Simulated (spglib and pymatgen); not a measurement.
Space group I4/mmm (No. 139); a = b = 3.6837 Å, c = 18.7169 Å, α = β = γ = 90.00°

```tsv
atom	site	symmetry	x	y	z
Hf	4e	4mm	0.0000	0.0000	0.0924
Hf	2b	4/mmm	0.0000	0.0000	0.5000
Te	4e	4mm	0.0000	0.0000	0.3375
```

Question: How many optical modes are there at Γ, of which symmetry, and which show in IR and Raman spectra?

Answer: Point group 4/mmm, 5 atoms in the primitive cell, 15 modes. Γ = 2A1g + 2Eg + 3A2u + 3Eu. Acoustic: A2u + Eu. IR active: 2A2u + 2Eu. Raman active: 2A1g + 2Eg. Silent: none. (Labels as in phonopy's character tables, standard setting.)

Structure: Materials Project mp-28919, relaxed with DFT. Analysis: spglib and pymatgen, 0.01 Å.
